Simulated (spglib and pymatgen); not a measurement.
Space group Fd-3m, origin choice 1 (No. 227); a = 10.213 Å, b = 10.213 Å, c = 10.213 Å, α = 90.00°, β = 90.00°, γ = 90.00°

| atom | site | symmetry | x | y | z |
|---|---|---|---|---|---|
| Ho | 16c | .-3m | 0.1250 | 0.1250 | 0.1250 |
| Ru | 16d | .-3m | 0.6250 | 0.6250 | 0.6250 |
| O | 48f | 2.mm | 0.0000 | 0.0000 | 0.2866 |
| O | 8a | -43m | 0.0000 | 0.0000 | 0.0000 |

**Question.** Compute the powder pattern for Cu Kα radiation (λ = 1.54184 Å).

**Answer.** Simulated powder pattern, Cu Kα, λ = 1.54184 Å (kinematic, ideal powder, no thermal factors, no anomalous dispersion; the 30 strongest lines at most, above 1 %, up to 2θ = 90°):

```csv
2θ (°),d (Å),I/Imax (%),hkl
15.02,5.897,4.9,(111)
29.00,3.079,2.1,(311)
30.31,2.948,100,(222)
35.15,2.553,33,(400)
38.42,2.343,5.2,(331)
46.18,1.966,2.2,(511)+(333)
50.55,1.806,47,(440)
53.05,1.726,1.8,(531)
60.09,1.540,42,(622)
63.06,1.474,9.6,(444)
65.24,1.430,1.0,(711)+(551)
74.29,1.277,6.8,(800)
82.30,1.172,17,(662)
84.93,1.142,14,(840)
```

Coordinates from mp-30889 of the Materials Project (computed, not measured). By spglib and pymatgen, symprec 0.01 Å.
